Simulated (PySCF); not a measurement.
Gas-phase reaction: SeF₄ + F₂ → SeF₆

Computed with PySCF and rigid-rotor harmonic-oscillator thermochemistry at 1 bar. † marks an energy on the PBE0/def2-TZVP geometry and frequencies; other levels use their own. 6-31G* has spherical d functions here. All species are closed-shell singlets. B3LYP is the form with VWN-RPA correlation. Se: all electrons, no relativistic terms. The harmonic model lacks anharmonicity and excited electronic states, which grow with temperature; levels with a mode under 35 cm⁻¹ are left out.

ΔH° and ΔS° at 298 K: B3LYP/def2-TZVP† -326 kJ, -200 J/K; HF/6-31G* -361 kJ, -199 J/K; HF/def2-TZVP† -415 kJ, -200 J/K.

Task: With the heat capacities included, give log10 K (1 bar) at 500, 800, 1000, 1200, 1400 K from B3LYP/def2-TZVP†, HF/6-31G*, HF/def2-TZVP†.

Result: 
| T (K) | B3LYP/def2-TZVP† | HF/6-31G* | HF/def2-TZVP† |
|---|---|---|---|
| 500 | 23.5 | 27.3 | 32.9 |
| 800 | 10.9 | 13.2 | 16.7 |
| 1000 | 6.7 | 8.6 | 11.4 |
| 1200 | 3.9 | 5.5 | 7.8 |
| 1400 | 1.9 | 3.3 | 5.3 |
